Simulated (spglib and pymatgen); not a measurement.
## TmPt$_{3}$: a form to analyse

TmPt$_{3}$: cubic, a = 4.0637 Å, b = 4.0637 Å, c = 4.0637 Å, α = 90.00°, β = 90.00°, γ = 90.00°.

Give the spacings of the planes (3 -2 3) and (1 3 -2) and the angle between them.

d(3 -2 3) = 0.866 Å, d(1 3 -2) = 1.086 Å, angle between normals 120.9°; both lie in the zone [-5 9 11].

Compute d for (123) and (023) and their interplanar angle.

d(123) = 1.086 Å, d(023) = 1.127 Å, angle between normals 15.5°; both lie in the zone [0 -3 2].

Give the spacings of the planes (101) and (-1 3 -2) and the angle between them.

d(101) = 2.874 Å, d(-1 3 -2) = 1.086 Å, angle between normals 124.5°; both lie in the zone [-3 1 3].

Structure: Materials Project mp-2351, relaxed with DFT. Worked out with spglib and pymatgen to 0.01 Å.
